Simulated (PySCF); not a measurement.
Gas-phase reaction: 2 SiF4.NH3 → 2 SiN + F2 + 6 HF

Computed with PySCF and rigid-rotor harmonic-oscillator thermochemistry at 1 bar. † marks an energy on the PBE0/def2-TZVP geometry and frequencies. Open shells (unrestricted): SiN (multiplicity 2); the rest are closed-shell singlets. B3LYP is the form with VWN-RPA correlation. Adducts (SiF4.NH3) have no counterpoise correction, and HF, PBE, BLYP, B3LYP and PBE0 lack dispersion. SiF4.NH3: computed as isolated molecules; such fragments, hydroxides, amides, oligomers or adducts are transient or little studied in the gas. The harmonic model lacks anharmonicity and excited electronic states, which grow with temperature; levels with a mode under 35 cm⁻¹ are left out. Internal rotation in SiF4.NH3 is treated as a harmonic vibration of one conformer, which makes the entropy rough.

```tsv
level	ΔE electronic, kJ	ΔH°(298 K), kJ	ΔS°(298 K), J/K	ΔG°(2000 K), kJ
B3LYP/def2-TZVP†	2703	2634	997	685
M06-2X/def2-TZVP†	2879	2810	997	862
LDA/def2-TZVP†	2949	2880	997	931
ωB97M-V/def2-TZVP†	2824	2755	997	807
ωB97X-V/def2-TZVP†	2855	2786	997	837
```
ΔH° is lowest at B3LYP/def2-TZVP† and highest at LDA/def2-TZVP†. No reference value is set beside these.
